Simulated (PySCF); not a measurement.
Gas-phase reaction: C2F5 + F ⇌ C2F6

Method: PySCF energies plus ideal-gas RRHO corrections (1 bar). † marks an energy on the PBE0/def2-TZVP geometry and frequencies; other levels use their own. MP2 and CCSD(T) freeze the core. 6-31G* has spherical d functions here. Open shells (unrestricted): C2F5 (multiplicity 2), F (multiplicity 2, electronic degeneracy 6); the rest are closed-shell singlets. Spin-orbit splitting is ignored; it lowers the true energy and changes the entropy of F. B3LYP is the form with VWN-RPA correlation. C2F5: computed as isolated molecules; such fragments, hydroxides, amides, oligomers or adducts are transient or little studied in the gas. MP2 isn't extrapolated to the basis-set limit; its ΔH°(298 K) is -537.9 kJ in def2-SVP and -546.5 kJ in def2-TZVPP. CCSD(T) isn't extrapolated to the basis-set limit. The harmonic model lacks anharmonicity and excited electronic states, which grow with temperature; levels with a mode under 35 cm⁻¹ are left out. Internal rotation in C2F5, C2F6 is treated as a harmonic vibration of one conformer, which makes the entropy rough.

ΔH° and ΔS° at 298 K: B3LYP/6-31G* -521 kJ, -169 J/K; B3LYP/def2-TZVP† -496 kJ, -169 J/K; CCSD(T)/def2-SVP† -509 kJ, -169 J/K; MP2/def2-SVP† -538 kJ, -169 J/K; PBE0/def2-QZVP† -505 kJ, -169 J/K.

**Question.** With the heat capacities included, give log10 K (1 bar) at 500, 1000, 1200, 1800, 2500 K from B3LYP/6-31G*, B3LYP/def2-TZVP†, CCSD(T)/def2-SVP†, MP2/def2-SVP†, PBE0/def2-QZVP†.

**Answer.** 
```json
[
 {"T (K)": "500", "B3LYP/6-31G*": "45.6", "B3LYP/def2-TZVP†": "43.0", "CCSD(T)/def2-SVP†": "44.3", "MP2/def2-SVP†": "47.3", "PBE0/def2-QZVP†": "43.8"},
 {"T (K)": "1000", "B3LYP/6-31G*": "18.3", "B3LYP/def2-TZVP†": "17.0", "CCSD(T)/def2-SVP†": "17.6", "MP2/def2-SVP†": "19.1", "PBE0/def2-QZVP†": "17.4"},
 {"T (K)": "1200", "B3LYP/6-31G*": "13.8", "B3LYP/def2-TZVP†": "12.6", "CCSD(T)/def2-SVP†": "13.2", "MP2/def2-SVP†": "14.4", "PBE0/def2-QZVP†": "13.0"},
 {"T (K)": "1800", "B3LYP/6-31G*": "6.2", "B3LYP/def2-TZVP†": "5.4", "CCSD(T)/def2-SVP†": "5.8", "MP2/def2-SVP†": "6.6", "PBE0/def2-QZVP†": "5.7"},
 {"T (K)": "2500", "B3LYP/6-31G*": "2.0", "B3LYP/def2-TZVP†": "1.4", "CCSD(T)/def2-SVP†": "1.7", "MP2/def2-SVP†": "2.3", "PBE0/def2-QZVP†": "1.6"}
]
```
